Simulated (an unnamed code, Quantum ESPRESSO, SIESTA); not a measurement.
**CdO (Fm-3m, 2 atoms in the cell) computed with different codes at matched settings**

Relaxation of cell and atoms.

```yaml
crystal:
  lattice:
    - [0.00000, 2.34801, 2.34801]
    - [2.34801, 0.00000, 2.34801]
    - [2.34801, 2.34801, 0.00000]
  atoms:
    - { symbol: Cd, position: [0.00000, 0.00000, 0.00000] }
    - { symbol: O, position: [0.50000, 0.50000, 0.50000] }
```

Shared settings, as the unnamed code writes them: kpoints.mp_grid.grid = 10 10 10; scf.occupations.method = gaussian; scf.occupations.width = 0.0073 Ry. Potentials and cutoffs stand in the table.

```json
[
 {"code": "SIESTA", "model": "GGA PBE, numerical atomic orbitals DZP, PseudoDojo PBE standard norm-conserving potentials (rewritten from UPF to PSML)", "final volume (Å³/atom)": "13.11", "cutoff": "grid 400 Ry"},
 {"code": "Quantum ESPRESSO", "model": "PBE, SSSP 1.1.2 efficiency (PBE) pseudopotentials", "final volume (Å³/atom)": "13.53", "cutoff": "55 Ry"},
 {"code": "unnamed code", "model": "PBE, default PAW files", "final volume (Å³/atom)": "13.55", "cutoff": "default"}
]
```

The spread over the programs that give each value: final volume within 0.44 Å³/atom.

SIESTA uses small atom-centred bases, whose incompleteness enters pressures, forces and empty levels differently from a plane-wave cutoff. The programs treat the finite-basis stress differently while the cell relaxes: the unnamed code adds an estimate of it.

The starting cell comes from a database of computed structures (which also holds hypothetical and non-ambient phases and stackings), without a prior relaxation at this level. Its lattice was rescaled by a random factor within 2.5 % of one.

Left out of this page: GPAW (not drawn, or without a comparable value).

Keys are those of the unnamed code.
